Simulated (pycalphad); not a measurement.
Source of the numbers: pycalphad with the COST 507 light-alloy database (1999); pressure 1 atm. These are 1990s assessments: newer ones move some temperatures and phases.

**Al-76.48Cu (wt.%): equilibrium cooling sequence**

```csv
T (°C),phases above,phases below
686.6,ALCU_EPSILON + GAMMA_D83,ALCU_DELTA + ALCU_EPSILON
582.7,ALCU_DELTA + ALCU_EPSILON,ALCU_DELTA + ALCU_ZETA
```

Changes were sought between steps of 20 K, so a narrower field can be missed. At the top of the range, 827 °C, the alloy is not yet fully liquid: it holds ALCU_EPSILON + GAMMA_D83.

Database names, with the compositions (at.%) that they take in these runs: ALCU_EPSILON: Cu 56-58 Al 42-44; GAMMA_D83: Cu 63 Al 36; ALCU_DELTA: Cu 60 Al 40; ALCU_ZETA: Cu 55 Al 45.
